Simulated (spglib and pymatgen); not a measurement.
Simulated powder pattern, Cu Kα, λ = 1.54184 Å (kinematic, ideal powder, no thermal factors, no anomalous dispersion; the 14 strongest lines at most, above 1 %, up to 2θ = 90°):

| 2θ (°) | I/Imax (%) |
|---|---|
| 29.53 | 89 |
| 29.90 | 36 |
| 30.75 | 25 |
| 31.54 | 100 |
| 32.00 | 25 |
| 35.15 | 59 |
| 36.83 | 26 |
| 37.21 | 53 |
| 38.15 | 12 |
| 40.83 | 14 |
| 49.88 | 13 |
| 53.36 | 16 |
| 57.96 | 24 |
| 65.12 | 14 |

**Question.** Pick the candidate that matches the pattern.
(A) Ca2Si, Pnma (No. 62), a = 7.6055 Å, b = 4.8321 Å, c = 9.0219 Å, α = β = γ = 90.00°
(B) CaSi2, R-3m, hexagonal axes (No. 166), a = b = 3.8383 Å, c = 15.8355 Å, α = β = 90.00°, γ = 120.00°
(C) Si2W, I4/mmm (No. 139), a = b = 3.2147 Å, c = 7.8021 Å, α = β = γ = 90.00°
(D) CaSi2, P-3m1 (No. 164), a = b = 3.8844 Å, c = 4.9177 Å, α = β = 90.00°, γ = 120.00°

**Answer.** A, Ca2Si, Pnma (No. 62), a = 7.6055 Å, b = 4.8321 Å, c = 9.0219 Å, α = β = γ = 90.00°

Other candidates: Si2W, DFT-relaxed, Materials Project mp-1620; CaSi2, DFT-relaxed, Materials Project mp-2700; CaSi2, DFT-relaxed, Materials Project mp-8372.

Coordinates from mp-2517 of the Materials Project (computed, not measured). Analysis: spglib and pymatgen, 0.01 Å.
